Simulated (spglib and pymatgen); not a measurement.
Consider the following.

```xyz
8
Lattice="4.7252 0.0000 0.0000 0.0000 4.7252 0.0000 0.0000 0.0000 9.4130" Properties=species:S:1:pos:R:3 pbc="T T T"
Nd     0.0000     0.0000     0.0000
Nd     2.3626     2.3626     0.0000
Nd     0.0000     2.3626     6.3613
Nd     2.3626     0.0000     3.0517
Bi     0.0000     2.3626     2.8809
Bi     2.3626     0.0000     6.5320
N      0.0000     2.3626     8.6370
N      2.3626     0.0000     0.7759
```

Question: What is the symmetry of this crystal? Give space group, standard cell and sites.

Answer: Tetragonal, point group 4/mmm, Pearson symbol tP8; the primitive cell holds 8 atoms. Sites, in one of the equivalent choices of origin:

Space group P4/nmm, origin choice 1 (No. 129); a = 4.725 Å, b = 4.725 Å, c = 9.413 Å, α = 90.00°, β = 90.00°, γ = 90.00°

```tsv
atom	site	symmetry	x	y	z
Nd	2a	-4m2	0.0000	0.0000	0.0000
Nd	2c	4mm	0.5000	0.0000	0.3242
Bi	2c	4mm	0.0000	0.5000	0.3061
N	2c	4mm	0.5000	0.0000	0.0824
```

Coordinates from mp-1078445 of the Materials Project (computed, not measured). Analysis: spglib and pymatgen, 0.01 Å.
